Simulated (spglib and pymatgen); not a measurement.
# Pr3BBr3: one structure

```cif
data_B8Br24Pr24
_chemical_formula_sum 'Pr24 B8 Br24'
_space_group_name_H-M_alt 'I4132'
_space_group_IT_number 214
_space_group_name_Hall 'I 4bd 2c 3'
_cell_length_a 11.74783
_cell_length_b 11.74783
_cell_length_c 11.74783
_cell_angle_alpha 90.000
_cell_angle_beta 90.000
_cell_angle_gamma 90.000
loop_
_atom_site_label
_atom_site_type_symbol
_atom_site_symmetry_multiplicity
_atom_site_Wyckoff_symbol
_atom_site_fract_x
_atom_site_fract_y
_atom_site_fract_z
_atom_site_occupancy
Pr1 Pr 24 g 0.10838 0.35838 0.12500 1
B1 B 8 a 0.12500 0.12500 0.12500 1
Br1 Br 24 h 0.11630 0.13370 0.62500 1
```

Problem. Compute the powder pattern for Cu Kα radiation (λ = 1.54184 Å).

Solution. Simulated powder pattern, Cu Kα, λ = 1.54184 Å (kinematic, ideal powder, no thermal factors, no anomalous dispersion; the 30 strongest lines at most, above 1 %, up to 2θ = 90°):

| 2θ (°) | I/Imax (%) | hkl |
|---|---|---|
| 10.65 | 16 | (110) |
| 18.50 | 13 | (211) |
| 26.28 | 10 | (222) |
| 28.43 | 47 | (321) |
| 30.44 | 100 | (400) |
| 32.33 | 1.8 | (411)+(330) |
| 35.85 | 26 | (332) |
| 39.10 | 3.9 | (510)+(431) |
| 43.58 | 67 | (440) |
| 44.99 | 1.6 | (530)+(433) |
| 47.72 | 3.9 | (532)+(611) |
| 50.34 | 2.7 | (541) |
| 51.61 | 2.9 | (622) |
| 52.86 | 5.3 | (631) |
| 54.08 | 22 | (444) |
| 55.29 | 2.2 | (543)+(550) |
| 57.66 | 20 | (721)+(633) |
| 62.22 | 16 | (732)+(651) |
| 63.33 | 9.1 | (800) |
| 70.84 | 4.5 | (752) |
| 71.88 | 23 | (840) |
| 72.92 | 1.1 | (910)+(833) |
| 74.97 | 6.3 | (761)+(655) |
| 77.00 | 1.2 | (930)+(851) |
| 79.02 | 6.1 | (763)+(932) |
| 80.03 | 16 | (844) |
| 81.03 | 1.9 | (941)+(853) |
| 83.02 | 4.4 | (772)+(10 1 1) |
| 85.01 | 1.6 | (943)+(950) |
| 86.98 | 4.8 | (952)+(765) |

Structure: Materials Project mp-1209395, relaxed with DFT. Analysis: spglib and pymatgen, 0.01 Å.
